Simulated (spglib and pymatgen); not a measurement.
Space group Fm-3m (No. 225); a = b = c = 8.2207 Å, α = β = γ = 90.00°

| atom | site | symmetry | x | y | z |
|---|---|---|---|---|---|
| Ba | 8c | -43m | 0.2500 | 0.2500 | 0.2500 |
| Ta | 4a | m-3m | 0.0000 | 0.0000 | 0.0000 |
| Mn | 4b | m-3m | 0.5000 | 0.5000 | 0.5000 |
| O | 24e | 4m.m | 0.0000 | 0.0000 | 0.2451 |

**Question.** What layers does a cut along (211) meet, and what is the surface unit cell?

**Answer.** Surface mesh 5.813 Å × 14.239 Å, angle 90.0°, area 82.77 Å². The stacking repeats (up to a lateral shift) every 1.678 Å. Layers (atoms within 0.1 Å grouped), per mesh:

```
layer  height (Å)         atoms  gap to next (Å)
-----  ----------  ------------  ---------------
1            0.02            O4             0.84
2            0.86  O2 Ba2 Ta Mn             0.84
```

Structure: Materials Project mp-1228319, relaxed with DFT. (spglib and pymatgen; tolerance 0.01 Å.)
